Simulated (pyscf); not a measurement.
HO–SiH₂–Cl → :HSi–Cl [singlet] + H₂O (1,1-elimination; singlet surface; O–Si, H–Si broken, H–O formed). Optimised with ωB97X-D3(BJ)/def2-SVP in PySCF. MP2 and CC: frozen core, UHF for open shells. ΔMP2 is the change of the MP2 total energy from the triple- to the quadruple-zeta basis. Energies in kJ/mol from the reactant's lowest minimum found.

| level | barrier | reaction energy |
|---|---|---|
| ωB97X-D3(BJ)/def2-TZVP | 352.3 | +313.0 |
| PBE/def2-TZVP | ___ | +283.3 |
| r²SCAN/def2-TZVP | 324.9 | +317.2 |
| PBE0-D3(BJ)/def2-TZVP | 328.3 | +302.6 |
| M06-2X/def2-TZVP | 347.2 | +302.6 |
| CCSD(T)/def2-TZVPP | 346.6 | +291.4 |
| CCSD(T)/def2-TZVPP + ΔMP2(QZVPP) | ___ | ___ |

Question: What belongs in the gaps?

Answer: 
- PBE/def2-TZVP, barrier: 294.8
- CCSD(T)/def2-TZVPP + ΔMP2(QZVPP), barrier: 346.0
- CCSD(T)/def2-TZVPP + ΔMP2(QZVPP), reaction energy: +293.2

Of the functionals in the table, M06-2X is closest to CCSD(T)/def2-TZVPP + ΔMP2(QZVPP) in the barrier (1.2 kJ/mol apart) and PBE least close (51.1 kJ/mol); that level has limits of its own. On the product side the descent ends in an adduct with a O–Si contact, 76.3 kJ/mol under the separated species and 115.6 kJ/mol under the saddle at ωB97X-D3(BJ)/def2-TZVP. What is counted as broken (O–Si) persists as a longer contact in the product adduct; parting that adduct is a step of its own. This is the saddle that the search found; another between the same sides may lie lower. The CCSD(T) − MP2 part came from the unnamed code, without density fitting, on the same reference.
